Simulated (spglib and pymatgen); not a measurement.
Consider the following.

```
CELL_PARAMETERS angstrom
      0.00000     4.45463     4.45463
      4.45463     0.00000     4.45463
      4.45463     4.45463     0.00000
ATOMIC_POSITIONS crystal
  K  0.50000 0.50000 0.50000
  Rb 0.25000 0.25000 0.25000
  Rb 0.75000 0.75000 0.75000
  Cu 0.00000 0.00000 0.00000
  F  0.78341 0.21659 0.21659
  F  0.21659 0.78341 0.78341
  F  0.21659 0.78341 0.21659
  F  0.78341 0.21659 0.78341
  F  0.21659 0.21659 0.78341
  F  0.78341 0.78341 0.21659
```

Problem. Reduce this cell to its standard setting and name the space group.

Solution. Cubic, point group m-3m, Pearson symbol cF40; the primitive cell holds 10 atoms. Sites, in one of the equivalent choices of origin:

Space group Fm-3m (No. 225); a = b = c = 8.9093 Å, α = β = γ = 90.00°

```tsv
atom	site	symmetry	x	y	z
K	4b	m-3m	0.5000	0.5000	0.5000
Rb	8c	-43m	0.2500	0.2500	0.2500
Cu	4a	m-3m	0.0000	0.0000	0.0000
F	24e	4m.m	0.0000	0.0000	0.2166
```

Structure: Materials Project mp-1206427, relaxed with DFT. Worked out with spglib and pymatgen to 0.01 Å.
